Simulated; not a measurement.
# W(110) / 3 layers Nb(110) / W(110): resistance against film thickness

How does the resistance across the layers grow with the film in W(110) / 3 layers Nb(110) / W(110)?

Method: plane-wave DFT, PBE, PAW files; ballistic transport by layer matching (Landauer), zero bias; PAW set soft_1.

## Step 1: Starting point

The cell holds 12 atoms: 9 W and 3 Nb. Cell: a = 2.741 Å, b = 2.741 Å, c = 27.796 Å, α = 90.0°, β = 90.0°, γ = 109.5°. It derives from W and Nb. Regions: lead, 9 atoms (9 W); films, 3 atoms (3 Nb). The structure is stacked along c, and the current runs across the ab planes.

## Step 2: With 3 layers

The film is laid into the lead at the lead's in-plane lattice, and the cell closes on the lead's own image. The mesh across the current, 28×28, is finer than the density's, because channels open and close sharply across the zone. Energies from -1 to 1 eV in steps of 0.036 eV cover the slope of the Fermi function at 300 K, so the program can form a conductance.

The input, input.yaml:

```yaml
crystal:
  lattice:
    - [1.5824, -2.2378515411, 0.0]
    - [1.5824, 2.2378515411, 0.0]
    - [0.0, 0.0, 27.7955809096]
  atoms:
    - { symbol: W, position: [0.0, 0.0, 0.0402555275] }
    - { symbol: W, position: [0.5, 0.5, 0.1207665824] }
    - { symbol: W, position: [0.0, 0.0, 0.2012776373] }
    - { symbol: W, position: [0.5, 0.5, 0.2817886922] }
    - { symbol: Nb, position: [0.0, 0.0, 0.367944304] }
    - { symbol: Nb, position: [0.5, 0.5, 0.4597444725] }
    - { symbol: Nb, position: [0.0, 0.0, 0.5515446411] }
    - { symbol: W, position: [0.5, 0.5, 0.6377002529] }
    - { symbol: W, position: [0.0, 0.0, 0.7182113078] }
    - { symbol: W, position: [0.5, 0.5, 0.7987223627] }
    - { symbol: W, position: [0.0, 0.0, 0.8792334176] }
    - { symbol: W, position: [0.5, 0.5, 0.9597444725] }
kpoints:
  mp_grid: { grid: [14, 14, 1] }
hamiltonian:
  xc: pbe
  pseudopotentials: { kind: paw, paw: { folder: soft_1 } }
scf:
  occupations: { method: fermi_dirac, width: 0.1 }
output:
  transmission: { leads: [[0, 1]], kmesh: [28, 28], e_range: [-1.0, 1.0], de: 0.036 }
  write_potential: true
  write_density: true
  volumetric_format: npy
  elf: true
```

Command:

```console
$ dft run input.yaml --threads 4 --pin off --max-ram 8192MiB --backend cpu --events-out ev --progress --plain --runs-dir out
```

Numbers of over 12 decimals in the logs are rounded to 6 here.

The log of the run:

```text
Engine: dft, aarch64-unknown-linux-gnu
Pseudopotentials: kind: paw
Pseudopotential: W, paw, valence charge 14, recommended cutoff 420 eV (normal), soft_1/W.paw
Pseudopotential: Nb, paw, valence charge 13, recommended cutoff 420 eV (normal), soft_1/Nb.paw
Functional definition: PBE
  parameter kappa = 0.804
  parameter beta = 0.066725
  exchange = pbe_x(kappa = kappa, mu = beta*pi^2/3)
  correlation = pbe_c(beta = beta)
Crystal: 12 atoms, lattice volume = 196.858 Å³
Basis set: ecut = 420 eV, 3907 PW (Γ)
Bands: 99, of which v1, the nominal top of the filled ones, is band 83 counted from 1 (82 counted from 0)
Symmetry: 8 space group operations
Space group: Cmmm (ITA 65), of the structure as read, at distance tolerance 5.8e-5 Å
k-points: 57 of 196
Non-local potential: W, projectors of the file, l = 0: 3, l = 1: 2, l = 2: 2, l = 3: 1
Non-local potential: Nb, projectors of the file, l = 0: 3, l = 1: 2, l = 2: 2, l = 3: 1
PAW form: soft (Blöchl's): semilocal exchange-correlation on the pseudo side does not see the compensation charge
PAW one-centre angular grid: W, 590 points (default); XC on 64 Gauss nodes
PAW one-centre angular grid: Nb, 590 points (default); XC on 64 Gauss nodes
Initial density: superposition of atomic densities (chi_scale 0.1, normalization cell, long waves of neutral atoms (reshape's long-wave potential 31.92 eV rms, cloud 3.26 Å wide))
Initial wavefunctions: pseudopotential atomic-orbital guess
Functional: x = pbe(κ = 0.804, μ = 0.219515), c = pbe(β = 0.066725)
SCF iter   1: F=—  HF=-107149.634071 eV  |F-HF|=—  |Δ(HF+E_count)|=         —  Δρ=1.30e-1  dr2=1.23e3  ethr=3.10e-3  ⟨swp⟩=4.7  Hψ=20820  notcnv=0  defer=1
preconditioner: auto → Kerker (q_TF=auto, 2.649 Å⁻¹)  [metal: Δε(μ)=0.002 eV  Ē_g=4.891 eV  σ=0.100 eV  W_gap=0.00  n_scr=58 (ndim 8)  ℏωp=22.0 eV  f_vac=0.000  D(μ)=10.76/eV (n_scr^D=120)]
SCF iter   2: F=—  HF=-107139.006978 eV  |F-HF|=—  |Δ(HF+E_count)|=    1.06e1  Δρ=7.77e-2  dr2=4.84e2  ethr=3.10e-3  ⟨swp⟩=2.9  Hψ=8791  notcnv=0  defer=46
SCF iter   3: F=—  HF=-107131.481674 eV  |F-HF|=—  |Δ(HF+E_count)|=    7.53e0  Δρ=2.62e-2  dr2=8.27e1  ethr=3.10e-3  ⟨swp⟩=4.5  Hψ=12361  notcnv=0  defer=54
SCF iter   4: F=—  HF=-107130.662319 eV  |F-HF|=—  |Δ(HF+E_count)|=   8.19e-1  Δρ=1.60e-2  dr2=2.09e1  ethr=3.10e-3  ⟨swp⟩=3.1  Hψ=7913  notcnv=0  defer=52
SCF iter   5: F=—  HF=-107130.376129 eV  |F-HF|=—  |Δ(HF+E_count)|=   2.86e-1  Δρ=2.51e-3  dr2=3.67e-1  ethr=3.10e-3  ⟨swp⟩=3.4  Hψ=9156  notcnv=0  defer=31
SCF iter   6: F=—  HF=-107130.371961 eV  |F-HF|=—  |Δ(HF+E_count)|=   4.17e-3  Δρ=6.43e-4  dr2=4.51e-3  ethr=2.22e-4  ⟨swp⟩=1.7  Hψ=5977  notcnv=0  defer=27
SCF iter   7: F=—  HF=-107130.371851 eV  |F-HF|=—  |Δ(HF+E_count)|=   1.11e-4  Δρ=1.86e-4  dr2=1.96e-3  ethr=2.73e-6  ⟨swp⟩=2.0  Hψ=6306  notcnv=0  defer=27
SCF iter   8: F=—  HF=-107130.371811 eV  |F-HF|=—  |Δ(HF+E_count)|=   3.94e-5  Δρ=3.68e-5  dr2=2.29e-4  ethr=1.19e-6  ⟨swp⟩=1.0  Hψ=5634  notcnv=0  defer=27
SCF iter   9: F=—  HF=-107130.371806 eV  |F-HF|=—  |Δ(HF+E_count)|=   5.55e-6  Δρ=1.09e-5  dr2=5.87e-6  ethr=1.39e-7  ⟨swp⟩=1.0  Hψ=5620  notcnv=0  defer=27
SCF iter  10: F=—  HF=-107130.372100 eV  |F-HF|=—  |Δ(HF+E_count)|=   2.94e-4  Δρ=3.94e-6  dr2=2.04e-6  ethr=3.56e-9  ⟨swp⟩=1.7  Hψ=5861  notcnv=0  defer=27
SCF iter  11: F=-107130.372099 eV  HF=-107130.372099 eV  |F-HF|=6.27e-8  |Δ(HF+E_count)|=   1.04e-7  Δρ=7.28e-7  dr2=6.32e-8  ethr=6.06e-11  ⟨swp⟩=8.2  Hψ=18459  notcnv=0
SCF 1 converged in 11 iterations: F = -107130.372099 eV  dr2 = 6.32e-8
  greatest PAW one-centre occupation: 0.999 electrons in one spin orbital (limit 2), on the W atom at site 10 (counted from 0), in its partial waves of l = 0
transmission: 888 of 8862 steps passed
transmission: 1773 of 8862 steps passed
[...]
transmission: 8862 of 8862 steps passed
SCF converged after 11 iterations
Free energy (F): -107130.372099 eV
Harris-Foulkes:  -107130.372099 eV  (|F-HF|=6.27e-8)
Internal energy: -107130.148469 eV  (E = F + TS)
E sigma→0 (E₀):  -107130.260284 eV
Entropy (-TS):   -0.223630 eV (-18.636 meV/atom)
Fermi energy:    21.096668 eV
--- Per-component energies (eV) ---
  E_band       = -991.127991
  E_kinetic    = 4917.167712
  E_local      = -9240.321560  (includes V_loc(G=0)·N_el)
  E_nonlocal   = 55.760523
  E_hartree    = 3889.084791
  E_xc         = -2907.698464
  E_vxc        = -2685.666251  (∫ρ·V_xc dr)
  E_paw        = -86447.492940  (= ΣΔE_a)
  E_vpaw       = -1816.222665  (= ΣTr[D̂ρ^β])
  E_aug_tail   = 0.001461  (compensation charges beyond the density's cutoff)
  E_ewald      = -17396.649993
  E_smearing   = -0.223630  (= −TS)
  E_closure    = -0.000000  (closes the sum)
  Σ components = -107130.372099   (vs F -107130.372099, Δ=0.00e0)
--- Band table (eV; the first three rows and the last of 57) ---
  k-point 0: bands = [... 79 lower, 20.2290, 20.3688, 20.4286, 20.5987, 20.9359, 21.1136, 21.2112, 21.6656, ... 12 higher]
  k-point 1: bands = [... 79 lower, 20.3319, 20.3393, 20.5583, 20.7371, 20.8028, 20.8808, 21.0993, 21.5441, ... 12 higher]
  k-point 2: bands = [... 79 lower, 20.1877, 20.2423, 20.4120, 20.6874, 20.7878, 20.7932, 21.2883, 21.4065, ... 12 higher]
  k-point 56: bands = [... 79 lower, 21.3645, 21.8760, 21.9182, 22.6317, 22.6832, 22.7591, 22.8416, 22.8420, ... 12 higher]
--- Transmission ---
  basis      : 63 plane waves across, 42 finite elements along
  points     : 211, standing for a mesh of 28 x 28
  filling    : by the input's occupations and mesh, since the crystals that have channels conduct as metals do. If one of these is a semiconductor, that mesh has misplaced its level
  energies   : 56 from -1.000000 to 0.980000 eV about the Fermi level, 0.036000 eV apart; the leads are filled to 0.000000 eV, and channels, transmission and decay are at 0.008000 eV
  crystal 0  : W1, at the sites [0, 1], period 2.2379 Å, over 20.14 Å; its Hamiltonian steps by up to 3.8 meV
    offset         : up to 0.0000 Å between an atom of the period and one for which it stands
    filled         : 12.2 meV under the level at which it is neutral
    channels       : 8.316327e-1 a spin
    conductance    : 9.0752e14 S/m² at 300 K; may be off by some 0.0 % by where its bands' edges are placed, 8.4 % from the k-mesh, 1.1 % from the distance to neutral
    slowest decay  : 0.0101 /Å at (0.3214, 0.2500)
  junction   : crystal 0 to crystal 0, -0.70 to 24.86 Å
    transmission   : 3.932507e-1 a spin
    conductance    : 4.3160e14 S/m² at 300 K (4.9035e14 on every other point, 4.3057e14 on every other energy)
    error estimate : 0.2 % from the energy spacing and 0.1 % from band edges of the leads and from resonances (wavevectors taken as independent; lower de), 11.4 % from the k-mesh, 1.4 % from the steps of its leads' Hamiltonians or their offsets (lay more layers), 0.2 % from the distance to neutral
    resistance     : 1.2151e-3 Ω µm² beyond half of each lead's own
```

Elapsed: 3.9 min, on 4 threads of Arm Neoverse V1, shared host; peak memory 1.2 GiB; 14 min of CPU time.

This step gave:

| Quantity | Value |
| --- | --- |
| free energy | -107130.3721 eV |
| energy at zero smearing | -107130.2603 eV |
| Fermi energy | 21.10 eV |
| cell area | 7.082 Å² |
| step of the lead's potential | 3.8 meV |
| ballistic conductance of the lead | 9.08e14 S/m² |
| estimated errors of the lead's conductance | 0, 8.4, 1.1 % (band edges, k-mesh, distance from neutral) |
| lead conductance per cell | 0.8295 G₀ |
| conductance of the junction | 4.32e14 S/m² |
| junction conductance per cell | 0.3945 G₀ |
| estimated errors of the junction's conductance | 0.2, 0.1, 11.4, 1.4, 0.2 % (energy step, band edges, k-mesh, leads' steps, distance from neutral) |
| area resistance that the stack adds (contact term taken off, spin by spin) | 1.215 fΩ m² |

Per spin. Transmission, zone mean against energy, zero at the Fermi level:

```
energy (eV)  transmission, zone mean
     -1.000                    0.349
     -0.964                    0.357
     -0.892                    0.378
     -0.856                    0.391
     -0.784                    0.382
     -0.748                    0.388
     -0.676                    0.376
     -0.640                    0.388
     -0.568                    0.386
     -0.532                    0.394
     -0.460                    0.418
     -0.424                    0.423
     -0.352                    0.412
     -0.316                    0.401
     -0.244                    0.385
     -0.208                    0.361
     -0.136                    0.376
     -0.100                    0.391
     -0.028                    0.391
      0.008                    0.393
      0.080                    0.400
      0.116                    0.413
      0.188                    0.401
      0.224                    0.382
      0.296                    0.375
      0.332                    0.363
      0.404                    0.355
      0.440                    0.358
      0.512                    0.352
      0.548                    0.377
      0.620                    0.384
      0.656                    0.383
      0.728                    0.412
      0.764                    0.406
      0.836                    0.410
      0.872                    0.418
      0.944                    0.424
      0.980                    0.440
```

Per spin. Table of open channels, zone mean, lead by energy, zero at the Fermi level:

energy (eV), open channels, zone mean, lead and a bar from the least value:
```
   -1.000       0.88 ######
   -0.892       0.85 #####
   -0.820       0.86 ######
   -0.712       0.77 ##
   -0.640       0.77 ##
   -0.532       0.76 ##
   -0.424       0.79 ###
   -0.352       0.74 #
   -0.244       0.70 
   -0.136       0.75 ##
   -0.064       0.79 ###
    0.008       0.83 ####
    0.044       0.87 ######
    0.116       0.92 ########
    0.224       1.04 ############
    0.332       1.06 ############
    0.404       1.17 ################
    0.512       1.30 ####################
    0.620       1.34 ######################
    0.692       1.33 ######################
    0.800       1.39 ########################
    0.872       1.46 ##########################
    0.980       1.57 ##############################
```

Transmission over k1 and k2. At 0.0080 eV from the Fermi level.

Ten even steps from '0' (0.00) to '9' (1.95), each cell a mean:
```
9984424000000455500000555589
7754424000000033300000555557
5444444000000000000000555555
4315432100000000000000455555
3233321121000000000230033333
0000001354200000001432100000
0000000454310000001344200000
0000000043000123443111000000
1000000001000222134000000012
5300000000102455314000000055
5540000000205444513000000055
5550000000414544301000000004
2330000000431333000100000000
0000000000343321000330000000
0000001342110000013453000000
0000002334100000003443100000
2222220033000000000231122222
4555553010000000000001234513
5555555000000000000000444444
6655555000001210000000434446
9975555000005553000000414479
9995544010005555400010445599
```
Columns: k1 (b1) from -0.5 to 0.464; rows upwards: k2 (b2) from -0.5 to 0.464.

Open channels over k1 and k2. At 0.0080 eV from the Fermi level.

Ten even steps from '0' (0.00) to '9' (3.71), each cell a mean:
```
5542225000000455500000222245
4422225000000033300000222224
2222223000000000000000222222
2222277440000000002220222222
1333177555100000022222211111
2000055565520000022222210000
1000015569771111144222220000
0000000458872222224522220000
1000000036622333222411100011
5300000002224555422200000055
5540000002225555522200000055
5550000002224555422200000004
3330001113222444224420000000
0000012225422222268853000000
0000022223542222277955400000
3000012222220000035575550000
1111112222220000002555661222
2222222022200000000155882333
2222222000000000000000332222
3322222000001110000000522223
5542222000005553000000522245
9552222040005555400040322255
```
Columns: k1 (b1) from -0.5 to 0.464; rows upwards: k2 (b2) from -0.5 to 0.464.

ELF in the ca plane at fractional y = 0.000, with atoms of W and Nb within 0.2 Å of it. It is the smooth field of the valence electrons, not physical close to the nuclei.

Ten even steps from '0' (0.14) to '9' (0.72), each cell a mean:
```
47624534533856833544541695882253234416958822
97324433431588414433441279940343224412899413
43245433452243235433453125312442223431253125
33465434465333455434465322224532223553222246
32355433454222245433454212213532223542122135
75225433441376324433452158721442223421587214
78524434532888723533441598971343224414989713
06724544524913833544541781692254335417916932
```
Columns run along c (16.0 Å, from fractional 0.04 to 0.61 of the cell), rows up along a (2.7 Å). Atoms in or near the plane, at fractional coordinates: W at (0.04, 0.00), W at (0.20, 0.00), Nb at (0.37, 0.00), Nb at (0.55, 0.00).

Valence density in the ca plane at fractional y = 0.000, with atoms of W and Nb within 0.2 Å of it. It is the smooth field of the valence electrons, not physical close to the nuclei.

Ten even steps from '0' (0.2 e/Å³) to '9' (5.6 e/Å³), each cell a mean:
```
98300000001699510000000278830000000002788300
64100000000255200000000035410000000000354100
11000000000011000000000001100000000000011000
00000000000000000000000000000000000000000000
00000000000000000000000000000000000000000000
32000000000133100000000023200000000000132000
97200000001588400000000157620000000001586200
99400000001799610000000378840000000002888400
```
Columns run along c (16.0 Å, from fractional 0.04 to 0.61 of the cell), rows up along a (2.7 Å). Atoms in or near the plane, at fractional coordinates: W at (0.04, 0.00), W at (0.20, 0.00), Nb at (0.37, 0.00), Nb at (0.55, 0.00).

Electrostatic potential energy in the ca plane at fractional y = 0.000, with atoms of W and Nb within 0.2 Å of it. With pseudopotentials it is smooth inside the atoms' cores, unlike the true potential.

Values in eV, 5 rows by 16 columns, each cell a mean:
```
-21  15  20  13 -22  -3  21  21  -4 -35  13  21  22   2 -36   9
  3  20  18  19   2  14  19  20  15   2  20  19  20  17   1  19
 16  21  17  21  15  20  19  20  20  16  22  19  20  21  15  22
 -8  18  19  17  -9   8  20  21   9 -12  18  20  21  12 -13  16
-23  14  21  11 -24  -6  21  22  -8 -40  11  22  22  -2 -41   6
```
Columns run along c (16.0 Å, from fractional 0.04 to 0.61 of the cell; values clipped at the 3rd and 97th percentile), rows up along a (2.7 Å). Atoms in or near the plane, at fractional coordinates: W at (0.04, 0.00), W at (0.20, 0.00), Nb at (0.37, 0.00), Nb at (0.55, 0.00).

The lead's potential steps by 3.8 meV from period to period, small in itself. The program estimates the junction's conductance to 11 % from the k-mesh, 0.2 % from the leads' distance from neutral and 1.4 % from their steps.

By hand: 1/G − 1/G_lead = 1/0.4316 − 1/0.9075 = 1.22 fΩ m² with G in 10¹⁵ S/m².

## Step 3: With 5 layers, film layers 5

The stack now holds 5 film layers; the k-mesh follows the cell, and the energies span -0.27 to 0.27 eV.

System of this step: W(110) / 5 layers Nb(110) / W(110). The cell holds 14 atoms: 9 W and 5 Nb. Its edges and angles: a = 2.741 Å, b = 2.741 Å, c = 32.899 Å, α = 90.0°, β = 90.0°, γ = 109.5°. It derives from W and Nb. Regions: lead, 9 atoms (9 W); films, 5 atoms (5 Nb). The structure is stacked along c, and the current runs across the ab planes.

The input, input.yaml:

```yaml
crystal:
  lattice:
    - [1.5824, -2.2378515411, 0.0]
    - [1.5824, 2.2378515411, 0.0]
    - [0.0, 0.0, 32.898858936]
  atoms:
    - { symbol: W, position: [0.0, 0.0, 0.0340110814] }
    - { symbol: W, position: [0.5, 0.5, 0.1020332443] }
    - { symbol: W, position: [0.0, 0.0, 0.1700554072] }
    - { symbol: W, position: [0.5, 0.5, 0.2380775701] }
    - { symbol: Nb, position: [0.0, 0.0, 0.3108687049] }
    - { symbol: Nb, position: [0.5, 0.5, 0.3884288117] }
    - { symbol: Nb, position: [0.0, 0.0, 0.4659889186] }
    - { symbol: Nb, position: [0.5, 0.5, 0.5435490254] }
    - { symbol: Nb, position: [0.0, 0.0, 0.6211091322] }
    - { symbol: W, position: [0.5, 0.5, 0.693900267] }
    - { symbol: W, position: [0.0, 0.0, 0.7619224299] }
    - { symbol: W, position: [0.5, 0.5, 0.8299445928] }
    - { symbol: W, position: [0.0, 0.0, 0.8979667557] }
    - { symbol: W, position: [0.5, 0.5, 0.9659889186] }
kpoints:
  mp_grid: { grid: [14, 14, 1] }
hamiltonian:
  xc: pbe
  pseudopotentials: { kind: paw, paw: { folder: soft_1 } }
scf:
  occupations: { method: fermi_dirac, width: 0.1 }
output:
  transmission:
    leads: [[0, 1]]
    kmesh: [28, 28]
    e_range: [-0.27, 0.27]
    de: 0.036
  write_potential: true
  write_density: true
  volumetric_format: npy
```

The log of the run:

```text
[...]
Crystal: 14 atoms, lattice volume = 233.001 Å³
Basis set: ecut = 420 eV, 4615 PW (Γ)
Bands: 115, of which v1, the nominal top of the filled ones, is band 96 counted from 1 (95 counted from 0)
Symmetry: 8 space group operations
[...]
k-points: 57 of 196
[...]
--- Transmission ---
  basis      : 63 plane waves across, 51 finite elements along
  points     : 211, standing for a mesh of 28 x 28
[...]
filled         : 6.1 meV under the level at which it is neutral
    channels       : 8.367347e-1 a spin
[...]
slowest decay  : 0.0063 /Å at (-0.4643, 0.2143)
  junction   : crystal 0 to crystal 0, -0.70 to 29.96 Å
    transmission   : 3.426899e-1 a spin
[...]
resistance     : 1.5491e-3 Ω µm² beyond half of each lead's own
[key lines of the parts left out:]
SCF converged after 11 iterations
Free energy (F): -116234.949729 eV
Fermi energy:    20.594362 eV
```

Elapsed: 2.1 min, on 4 threads; peak memory 1.5 GiB.

This step gave:

```
free energy                                                                : -116234.9497 eV
energy at zero smearing                                                    : -116234.7897 eV
Fermi energy                                                               : 20.59 eV
step of the lead's potential                                               : 4.8 meV
ballistic conductance of the lead                                          : 9.13e14 S/m²
estimated errors of the lead's conductance                                 : 0, 8.4, 0.6 % (band edges, k-mesh, distance from neutral)
lead conductance per cell                                                  : 0.8341 G₀
conductance of the junction                                                : 3.78e14 S/m²
junction conductance per cell                                              : 0.3456 G₀
estimated errors of the junction's conductance                             : 0.2, 0, 9.8, 2.8, 0.1 % (energy step, band edges, k-mesh, leads' steps, distance from neutral)
area resistance that the stack adds (contact term taken off, spin by spin) : 1.549 fΩ m²
```

Per spin. Table of transmission, zone mean by energy, zero at the Fermi level:

```
energy (eV)  transmission, zone mean
     -0.270                    0.311
     -0.234                    0.314
     -0.198                    0.313
     -0.162                    0.326
     -0.126                    0.333
     -0.090                    0.333
     -0.054                    0.345
     -0.018                    0.344
      0.018                    0.343
      0.054                    0.342
      0.090                    0.361
      0.126                    0.375
      0.162                    0.387
      0.198                    0.363
      0.234                    0.347
      0.270                    0.338
```

The conductance of the junction is 3.8e14 S/m², 12 % under the 4.3e14 S/m² of the last finished run, no more than the error estimates, leads' steps apart, of 11 and 9.8 % together.

(Continued in part 2 of 2.)

[Logs are printed without paths, hosts, clocks, repeated set-up lines and the standing remarks that a program may print on its own settings, such as how far it seeks lower states.]

[Hosts, paths, dates, database ids (printed as entryN), source tags and the programs' standing remarks are cut or masked in the printed files.]
